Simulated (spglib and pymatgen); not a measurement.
ZnAgF$_{3}$ in R-3

Space group R-3, hexagonal axes (No. 148); a = b = 5.4059 Å, c = 16.3054 Å, α = β = 90.00°, γ = 120.00°

| atom | site | symmetry | x | y | z |
|---|---|---|---|---|---|
| Zn | 6c | 3. | 0.0000 | 0.0000 | 0.3406 |
| Ag | 6c | 3. | 0.0000 | 0.0000 | 0.1431 |
| F | 18f | 1 | 0.0445 | 0.3231 | 0.2634 |

List all atoms of the conventional cell.

30 atoms, in fractional coordinates:

```
atom       x       y       z
----  ------  ------  ------
Zn    0.0000  0.0000  0.3406
Zn    0.0000  0.0000  0.6594
Zn    0.3333  0.6667  0.0073
Zn    0.3333  0.6667  0.3261
Zn    0.6667  0.3333  0.6739
Zn    0.6667  0.3333  0.9927
Ag    0.0000  0.0000  0.1431
Ag    0.0000  0.0000  0.8569
Ag    0.3333  0.6667  0.5236
Ag    0.3333  0.6667  0.8098
Ag    0.6667  0.3333  0.1902
Ag    0.6667  0.3333  0.4764
F     0.0102  0.3881  0.9301
F     0.0445  0.3231  0.2634
F     0.0547  0.7112  0.4033
F     0.2786  0.9555  0.2634
F     0.2888  0.3436  0.4033
F     0.3231  0.2786  0.7366
F     0.3436  0.0547  0.5967
F     0.3778  0.9898  0.9301
F     0.3881  0.3778  0.0699
F     0.6119  0.6222  0.9301
F     0.6222  0.0102  0.0699
F     0.6564  0.9453  0.4033
F     0.6769  0.7214  0.2634
F     0.7112  0.6564  0.5967
F     0.7214  0.0445  0.7366
F     0.9453  0.2888  0.5967
F     0.9555  0.6769  0.7366
F     0.9898  0.6119  0.0699
```

Coordinates from mp-998537 of the Materials Project (computed, not measured). By spglib and pymatgen, symprec 0.01 Å.
